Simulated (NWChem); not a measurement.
```csv
,SMILES,formula,geometry optimised at
A,[SiH](F)(Br)O,SiH2OBrF,PBE-D3(BJ)/def2-SVP
B,CC(=C)I,C3H5I,PBE0/def2-SVP
C,[F][SnH]([F])[F],SnHF3,PBE0/def2-SVP
D,NB1C=N[C@H]1F,C2H4BFN2,B3LYP/6-31G* (spherical d)
```

**Question.** Rank by vertical ionisation energy (ΔSCF), lowest first, as NWChem gives it at B3LYP/def2-SVP; def2 core potentials past Kr. Flexible species stand in one conformer each, which need not be the lowest.

**Answer.** B (8.94 eV), D (9.33 eV), A (11.22 eV), C (13.16 eV)
